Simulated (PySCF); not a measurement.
Gas-phase reaction: 3 TaOF3 + 2 N2 + 2 NF3 = 3 TaF5 + 3 N2O

Computed with PySCF and rigid-rotor harmonic-oscillator thermochemistry at 1 bar. † marks an energy on the PBE0/def2-TZVP geometry and frequencies; other levels use their own. MP2 and CCSD(T) freeze the core. All species are closed-shell singlets. Ta: scalar-relativistic def2 core potential, no spin-orbit coupling. TaOF3: computed as isolated molecules; such fragments, hydroxides, amides, oligomers or adducts are transient or little studied in the gas. MP2 isn't extrapolated to the basis-set limit. CCSD(T) isn't extrapolated to the basis-set limit. Warning, large T1 diagnostic: TaOF3 (CCSD(T)/def2-SVP†).

```csv
level,"ΔH°(298 K), kJ"
CCSD(T)/def2-SVP†,-921
MP2/def2-SVP†,-976
PBE/def2-SVP,-1021
LDA/def2-TZVP†,…
ωB97M-V/def2-TZVP†,…
```

Fill in the missing entries.


- LDA/def2-TZVP†, ΔH°(298 K), kJ: -1014
- ωB97M-V/def2-TZVP†, ΔH°(298 K), kJ: -849
